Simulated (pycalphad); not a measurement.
Source of the numbers: pycalphad with the COST 507 light-alloy database (1999); pressure 1 atm. These are 1990s assessments: newer ones move some temperatures and phases. Amounts are mole fractions of atoms.

Question: Give the equilibrium state of Al-0.19Mn-0.7Fe (at.%) at 810 K.

Answer: FCC_A1, fraction 0.957, with 0.04 Mn, <0.01 Fe at.%; AL13FE4, fraction 0.025, with 2.1 Mn, 21.6 Fe at.%; AL6MN, fraction 0.017, with 5.9 Mn, 8.4 Fe at.%.

Question: Give the equilibrium state of Al-0.19Mn-0.7Fe (at.%) at 890 K.

Answer: FCC_A1, fraction 0.968, with 0.12 Mn, 0.01 Fe at.%; AL13FE4, fraction 0.032, with 2.4 Mn, 21.3 Fe at.%.

Database names, with the compositions (at.%) that they take in these runs: AL13FE4: Al 76 Fe 21-23 Mn 1; AL6MN: Al 86 Fe 8-10 Mn 4-6. FCC_A1 is fcc.
